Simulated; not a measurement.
# One base run on a (100) slab of InSb (parent structure as set up here; 6 atoms in the cell) and variants with one or two settings moved

```xyz
6
Lattice="3.5538 0.0000 0.0000 0.0000 3.5538 0.0000 0.0000 0.0000 20.8846" Properties=species:S:1:pos:R:3 pbc="T T T"
In     0.0000     0.0000     7.7770
In     0.0000     0.0000    11.3308
In     0.0000     0.0000    14.8846
Sb     1.7769     1.7769     6.0000
Sb     1.7769     1.7769     9.5539
Sb     1.7769     1.7769    13.1077
```

Base run A: PBE run with an electronic-structure code, self-consistent single point.

Its settings: kpoints.mp_grid.grid = 5 5 1; hamiltonian.xc = pbe; hamiltonian.pseudopotentials = {kind: paw} (the program's default PAW files); scf.occupations.method = fermi_dirac; scf.occupations.width = 0.136 eV.

The starting cell was generated: these elements placed on a structure prototype, without a prior relaxation; it need not be a known phase or ordering of this composition. The slab is cut from that crystal, and its faces are unrelaxed. Spin-orbit coupling is off. The two faces of this cut differ, and no dipole correction was used. In the base run, forces exceed 1 eV/Å. Without a gap this mesh is coarse (it stands for a supercell whose shortest in-plane vector is 18 Å).

ΔF is the free energy per atom less that of run A. A dash stands where there is no value to compare (another energy zero or no entropy term, no result, no spin, no clean gap, or a mesh too coarse for one). Total energies depend on the potentials, the functional and any Hubbard or dispersion term, so they are compared only between runs that share all of them.

Runs:
- B: hamiltonian.xc: pbe → revpbe; hamiltonian.dispersion: default → d4 [revPBE-D4]
- C: 3 x 1 x 1 supercell, mesh divided and rounded up; kpoints.mp_grid.grid: 5 5 1 → 2 5 1
- D: kpoints.mp_grid.grid: 5 5 1 → 4 4 1; scf.occupations.width: 0.136 eV → 0.03 eV
- E: hamiltonian.xc: pbe → lda; magnetization.noncollinear: default → true; magnetization.spin_orbit: default → true [LDA (PW92) with spin-orbit coupling]
- F: crystal.symmetry.detect: default → false
- G: vacuum of 28 angstrom (first run: 12 Å)
- H: kpoints.mp_grid.grid: 5 5 1 → 3 3 1; kpoints.mp_grid.shift: default → 0.5 0.5 0
- I: scf.mixing.preconditioner: default (the program chose LDOS) → kerker_dos
- J: basis.precision: default → f64
- K: scf.mixing.algorithm: default (the program chose MSR1) → broyden

```
run  ΔF (meV/atom)  largest force (eV/Å)  k-points  valence electrons
---  -------------  --------------------  --------  -----------------
A             0.00                 1.160         6                 84
B                –                 1.105         6                 84
C             -2.1                 0.974         6                252
D              5.6                 1.381         6                 84
E                –                 0.744         6                 84
F             0.00                 1.160        13                 84
G             0.03                 1.160         6                 84
H             84.6                 0.834         3                 84
I             0.00                 1.160         6                 84
J             0.00                 1.160         6                 84
K             0.00                 1.160         6                 84
```

Run B against A: The largest force goes from 1.160 to 1.105 eV/Å.

Run D against A: The free energy rises by 5.6 meV/atom and the largest force goes from 1.160 to 1.381 eV/Å.

Run J against A: The free energy is nearly the same (within 1 meV/atom) and the largest force stays at 1.160 eV/Å.

Keys are those of the program.
